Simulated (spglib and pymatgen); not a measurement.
A powder of CsMo$_{6}$Se$_{7}$ is trigonal.

Simulated powder pattern, Cu Kα, λ = 1.54184 Å (kinematic, ideal powder, no thermal factors, no anomalous dispersion; the 18 strongest lines at most, above 1 %, up to 2θ = 90°):

| 2θ (°) | I/Imax (%) |
|---|---|
| 10.94 | 100 |
| 17.68 | 12 |
| 27.81 | 12 |
| 28.17 | 16 |
| 28.51 | 8.0 |
| 31.35 | 16 |
| 33.07 | 15 |
| 37.68 | 8.3 |
| 37.82 | 8.9 |
| 38.07 | 15 |
| 40.70 | 11 |
| 41.48 | 7.9 |
| 42.21 | 12 |
| 42.64 | 47 |
| 43.88 | 14 |
| 49.96 | 20 |
| 53.36 | 10 |
| 65.41 | 8.2 |

### Question
What lattice and cell parameters give these lines?

### Answer
Centring R, a = b = 9.885 Å, c = 24.761 Å, α = β = 90.00°, γ = 120.00°. Lines: 10.94° (1 0 -1 1), 17.68° (1 0 -1 4), 27.81° (2 1 -3 1)+(3 -1 -2 1), 28.17° (2 -1 -1 6)+(1 1 -2 6), 28.51° (3 -2 -1 2)+(1 2 -3 2), 31.35° (3 0 -3 0), 33.07° (3 -2 -1 5)+(1 2 -3 5), 37.68° (2 1 -3 7)+(3 -1 -2 7), 37.82° (1 0 -1 10), 38.07° (4 -3 -1 1)+(1 3 -4 1), 40.70° (4 -3 -1 4)+(1 3 -4 4), 41.48° (0 1 -1 11), 42.21° (3 1 -4 5)+(4 -1 -3 5), 42.64° (2 2 -4 6)+(4 -2 -2 6), 43.88° (0 0 0 12), 49.96° (5 -3 -2 5)+(2 3 -5 5), 53.36° (3 2 -5 7)+(5 -2 -3 7), 65.41° (6 0 -6 0). The structure behind the pattern has space group R-3, hexagonal axes (No. 148); the lines alone need not fix it.

Structure: Materials Project mp-5883, relaxed with DFT. (spglib and pymatgen; tolerance 0.01 Å.)
